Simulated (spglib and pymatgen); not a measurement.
The cell below is in an arbitrary setting: basis, origin, orientation and order of atoms are not standard.

```
CELL_PARAMETERS angstrom
    -10.76817    -9.21203    -6.69045
     -6.68444    -8.87375     3.09603
    -10.72957    -6.14903     2.17195
ATOMIC_POSITIONS crystal
  Cl 0.24564 0.73868 0.80712
  Cl 0.05676 0.72132 0.51447
  Cl 0.36788 0.18490 0.73866
  Cl 0.36788 0.92192 0.23866
  Cl 0.05676 0.45612 0.01447
  Cl 0.24564 0.47570 0.30712
  Cl 0.74564 0.92192 0.86090
  Cl 0.55676 0.20448 0.03131
  Cl 0.86788 0.73868 0.18488
  Cl 0.55676 0.93928 0.53131
  Cl 0.74564 0.18490 0.36090
  Cl 0.86788 0.47570 0.68488
  O  0.05676 0.10282 0.94975
  O  0.05676 0.20406 0.44975
  O  0.55676 0.55778 0.09603
  O  0.55676 0.45654 0.59603
  V  0.05676 0.51856 0.13049
  V  0.55676 0.23376 0.41529
  V  0.05676 0.42684 0.63049
  V  0.55676 0.14204 0.91529
```

Determine the space group and list the independent atoms.

Orthorhombic, point group mmm, Pearson symbol oP20; the primitive cell holds 20 atoms. Sites, in one of the equivalent choices of origin:

Space group Pnma (No. 62); a = 4.964 Å, b = 9.377 Å, c = 11.533 Å, α = 90.00°, β = 90.00°, γ = 90.00°

```csv
atom,site,symmetry,x,y,z
V,4c,.m.,0.1424,0.2500,0.4541
Cl,4c,.m.,0.2416,0.7500,0.1326
Cl,8d,1,0.2769,0.0611,0.3685
O,4c,.m.,0.3231,0.2500,0.0506
```

The structure is the DFT-relaxed one (GGA, GGA+U or r2SCAN) of Materials Project entry mp-22938. Analysis: spglib and pymatgen, 0.01 Å.
